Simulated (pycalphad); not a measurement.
Computed with pycalphad from the COST 507 light-alloy database (1999), at 1 atm. These are 1990s assessments: newer ones move some temperatures and phases. Amounts are mole fractions of atoms.

Question: Give the equilibrium state of Al-74Cu (at.%) at 750 K.

Answer: GAMMA_D83, fraction 0.571, with 69.2 Cu at.%; FCC_A1, fraction 0.429, with 80.4 Cu at.%.

Question: Give the equilibrium state of Al-74Cu (at.%) at 950 K.

Answer: 
```
T = 950.00 K, P = 101325 Pa, N = 1 mol of atoms
G = -60159 J/mol, H = 3765 J/mol, S = 67.29 J/(mol K)  (SER reference)
chemical potentials (J/mol): Al -84123, Cu -51740
phase             fraction      x(Al)      x(Cu)
BCC_A2              0.7993     0.2474     0.7526
GAMMA_D83           0.2007     0.3103     0.6897
```

Database names, with the compositions (at.%) that they take in these runs: GAMMA_D83: Cu 69 Al 31. FCC_A1 is fcc; BCC_A2 is bcc.
